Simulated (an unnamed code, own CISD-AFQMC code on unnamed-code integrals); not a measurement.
HFSi, SMILES `F[SiH]` (lower singlet) (charge 0, multiplicity 1). This singlet lies 1.66 eV below the relaxed triplet at the level composite: frozen-core CCSD(T) with HF/cc-pV5Z and the correlation energy extrapolated as X^-3 from cc-pVQZ and cc-pV5Z, plus phaseless AFQMC minus CCSD(T) in cc-pVTZ // PBE0-D3(BJ)/def2-TZVP (unnamed code), with a statistical error of ±0.01 eV.

Z-matrix (Å, degrees):
```
Si
F 1 1.6123
H 1 1.5407 2 96.35
```
Charge 0, spin multiplicity 1.

Frozen-core energies in cc-pVTZ from the unnamed code at a geometry from PBE0-D3(BJ)/def2-TZVP; the HF reference has <S^2> = 0.00 (restricted, and unstable towards unrestricted orbitals) and the T1 diagnostic is 0.015.

```csv
level,energy (Ha)
HF,-389.00488
MP2,-389.35896
CCSD,-389.37672
CCSD(T),-389.38801
```

Task: Estimate the energies of CCSDT, phaseless AFQMC, CISD trial (own CISD-AFQMC code on the unnamed code integrals; ±0.33 mHa) and CCSDT(Q), and give each level's difference from CCSDT(Q).

Result: 
```
level                                                                             energy (Ha)  difference from CCSDT(Q) (mHa)
--------------------------------------------------------------------------------  -----------  ------------------------------
MP2                                                                                -389.35896                           30.04
CCSD                                                                               -389.37672                           12.28
CCSD(T)                                                                            -389.38801                            0.99
CCSDT                                                                              -389.38853                            0.48
phaseless AFQMC, CISD trial (own CISD-AFQMC code on the unnamed code integrals; ±0.33 mHa)   -389.38817                            0.83
CCSDT(Q)                                                                           -389.38900                            0.00
```
